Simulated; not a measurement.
## One base run on Na₂LiTlCl₆ (P1, 10 atoms in the cell) and variants with one or two settings moved

```yaml
crystal:
  lattice:
    - [0.00000, 5.05322, 5.05322]
    - [5.05322, 0.00000, 5.05322]
    - [5.05322, 5.05322, 0.00000]
  atoms:
    - { symbol: Na, position: [0.76406, 0.74696, 0.74452] }
    - { symbol: Na, position: [0.24907, 0.25762, 0.24719] }
    - { symbol: Li, position: [0.50361, 0.49457, 0.49807] }
    - { symbol: Tl, position: [0.00214, 0.99960, 0.99644] }
    - { symbol: Cl, position: [0.73780, 0.24749, 0.24921] }
    - { symbol: Cl, position: [0.25164, 0.73646, 0.74879] }
    - { symbol: Cl, position: [0.23800, 0.75840, 0.26247] }
    - { symbol: Cl, position: [0.75394, 0.25139, 0.74614] }
    - { symbol: Cl, position: [0.25297, 0.25771, 0.74695] }
    - { symbol: Cl, position: [0.74677, 0.74980, 0.26023] }
```

Base run A: the program with HSE06, default PAW files made with PBE, self-consistent single point.

Its settings: basis.ecutwfc = 420 eV; kpoints.mp_grid.grid = 2 2 2; hamiltonian.xc = hse06; hamiltonian.pseudopotentials = {kind: paw} (the program's default PAW files); scf.occupations.method = fixed.

The starting cell comes from a database of computed structures (which also holds hypothetical and non-ambient phases and stackings), without a prior relaxation at this level. Its atoms were displaced at random from the sites of space group no. 225. Spin-orbit coupling is off. The program's pressure includes its estimate of the finite-basis (Pulay) stress.

ΔF is the free energy per atom less that of run A. A dash stands where there is no value to compare (another energy zero or no entropy term, no result, no spin, no clean gap, or a mesh too coarse for one). Total energies depend on the potentials, the functional and any Hubbard or dispersion term, so they are compared only between runs that share all of them.

Runs D sample the zone with one or two k-points, far too few for so small a cell.

| run | change | ΔF (meV/atom) | pressure (GPa) | largest force (eV/Å) | gap on the mesh (eV) | k-points | rough core time (s) |
|---|---|---|---|---|---|---|---|
| A | base | 0.00 | 0.54 | 0.398 | 3.090 | 8 | 200 |
| B | hamiltonian.xc: hse06 → pbesol [PBEsol] | – | 0.03 | 0.444 | 1.750 | 8 | 8 |
| C | hamiltonian.xc: hse06 → pbe0 [PBE0] | – | 0.47 | 0.395 | 3.833 | 8 | 200 |
| D | kpoints.mp_grid.grid: 2 2 2 → 1 1 1 | 341.0 | 4.42 | 0.582 | 3.057 | 1 | 20 |
| E | scf.convergence.dr2_threshold: default (1e-07 eV) → 1e-06 eV | 0.00 | 0.54 | 0.398 | 3.090 | 8 | 200 |
| F | scf.mixing.preconditioner: default (the program chose none) → kerker; scf.mixing.q_tf: default → 3 | 0.00 | 0.54 | 0.398 | 3.090 | 8 | 100 |
| G | scf.exx.singularity: default → gygi_baldereschi | – | 0.54 | 0.398 | 3.091 | 8 | 200 |

Run D against A: The free energy goes up by 341 meV/atom, the pressure goes from 0.54 to 4.42 GPa, the largest force goes from 0.398 to 0.582 eV/Å and the gap on the mesh goes from 3.090 to 3.057 eV.

Run B against A: The pressure goes from 0.54 to 0.03 GPa, the largest force goes from 0.398 to 0.444 eV/Å and the gap on the mesh goes from 3.090 to 1.750 eV.

Run C against A: The pressure hardly changes (0.54 to 0.47 GPa), the largest force hardly changes (0.398 to 0.395 eV/Å) and the gap on the mesh goes from 3.090 to 3.833 eV.

Keys are those of the program.
